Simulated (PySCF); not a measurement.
Gas-phase reaction: GaOH + H₂O ⇌ GaH + 2 OH

Method: PySCF energies plus ideal-gas RRHO corrections (1 bar). † marks an energy on the PBE0/def2-TZVP geometry and frequencies; other levels use their own. 6-31G* has spherical d functions here. Open shells (unrestricted): OH (multiplicity 2, electronic degeneracy 4); the rest are closed-shell singlets. Spin-orbit splitting is ignored; it lowers the true energy and changes the entropy of OH. B3LYP is the form with VWN-RPA correlation. Ga: all electrons, no relativistic terms. GaOH, GaH: computed as isolated molecules; such fragments, hydroxides, amides, oligomers or adducts are transient or little studied in the gas. The harmonic model lacks anharmonicity and excited electronic states, which grow with temperature; levels with a mode under 35 cm⁻¹ are left out.

| level | ΔE electronic, kJ | ΔH°(298 K), kJ | ΔS°(298 K), J/K | ΔG°(2500 K), kJ |
|---|---|---|---|---|
| B3LYP/6-31G* | 647 | 620 | 132 | 270 |
| B3LYP/def2-TZVP† | 672 | 645 | 132 | 297 |
| HF/6-31G* | 437 | 408 | 133 | 54 |
| PBE0/def2-TZVP | 678 | 652 | 132 | 303 |
| LDA/def2-TZVP† | 830 | 803 | 132 | 455 |
| ωB97M-V/def2-TZVP† | 692 | 665 | 132 | 317 |
ΔH° is lowest at HF/6-31G* and highest at LDA/def2-TZVP†. No reference value is set beside these.
